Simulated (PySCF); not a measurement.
Constitutional and geometric isomers with formula C3H4O. Gas-phase values, no solvent. One relaxed conformer stands for each flexible species; it need not be the lowest. Strings in code marks are SMILES.

Excitations are Tamm–Dancoff values on a coarser integration grid. The basis has no diffuse functions, so Rydberg states are missing or too high.

A: `C(C#C)O`
B: `C=CC=O` (C–C–C–O torsion 180°)
C: `COC#C`
D: `C=C1CO1`
E: `CC#CO`
F: `OC1C=C1` (H–O–C–C torsion 97°)

Problem. Put the candidates in order of T1 excitation (TDA), lowest first, for PBE-D3(BJ)/def2-TZVP // M06-2X/def2-TZVP (PySCF 2.14.0).

Solution. B (2.76 eV), F (4.61 eV), D (4.65 eV), E (4.98 eV), A (5.33 eV), C (5.68 eV)
